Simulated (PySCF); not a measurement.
Gas-phase reaction: 2 AlH₃.NH₃ + AlH + 5 CH₂ + HCN → 3 Al(CH₃)₂NH₂

Computed with PySCF and rigid-rotor harmonic-oscillator thermochemistry at 1 bar. † marks an energy on the PBE0/def2-TZVP geometry and frequencies; other levels use their own. 6-31G* has spherical d functions here. Open shells (unrestricted): CH₂ (multiplicity 3); the rest are closed-shell singlets. B3LYP is the form with VWN-RPA correlation. Adducts (AlH₃.NH₃) have no counterpoise correction, and HF, PBE, BLYP, B3LYP and PBE0 lack dispersion. Methyl groups turn as free rotors in Al(CH₃)₂NH₂. AlH₃.NH₃, Al(CH₃)₂NH₂: computed as isolated molecules; such fragments, hydroxides, amides, oligomers or adducts are transient or little studied in the gas. The harmonic model lacks anharmonicity and excited electronic states, which grow with temperature; levels with a mode under 35 cm⁻¹ are left out.

ΔH° and ΔS° at 298 K: B3LYP/6-31G* -2565 kJ, -875 J/K; B3LYP/def2-TZVP† -2591 kJ, -872 J/K; BLYP/def2-TZVP† -2558 kJ, -872 J/K.

Task: With the heat capacities included, give log10 K (1 bar) at 800, 1200, 1400, 1600, 2500 K from B3LYP/6-31G*, B3LYP/def2-TZVP†, BLYP/def2-TZVP†.

Result: 
| T (K) | B3LYP/6-31G* | B3LYP/def2-TZVP† | BLYP/def2-TZVP† |
|---|---|---|---|
| 800 | 121.1 | 123.0 | 120.9 |
| 1200 | 65.1 | 66.5 | 65.1 |
| 1400 | 49.2 | 50.4 | 49.2 |
| 1600 | 37.3 | 38.4 | 37.3 |
| 2500 | 7.5 | 8.3 | 7.7 |
